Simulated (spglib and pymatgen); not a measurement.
Space group P6₃/mmc (No. 194); a = b = 5.157 Å, c = 4.201 Å, α = β = 90.00°, γ = 120.00°

| atom | site | symmetry | x | y | z |
|---|---|---|---|---|---|
| Ga | 2d | -6m2 | 0.6667 | 0.3333 | 0.2500 |
| Cu | 6h | mm2 | 0.1654 | 0.3308 | 0.2500 |

### Question
Describe the stacking of atomic layers parallel to (100) and the surface mesh of an ideal cut.

### Answer
Surface mesh 4.201 Å × 5.157 Å, angle 90.0°, area 21.67 Å². The stacking repeats (up to a lateral shift) every 4.466 Å. Layers (atoms within 0.1 Å grouped), per mesh:

```tsv
layer	height (Å)	atoms	gap to next (Å)
1	0.01	Ga Cu	0.74
2	0.75	Cu2	1.48
3	2.23	Cu2	0.74
4	2.97	Cu Ga	1.50
```

Coordinates from mp-865798 of the Materials Project (computed, not measured). By spglib and pymatgen, symprec 0.01 Å.
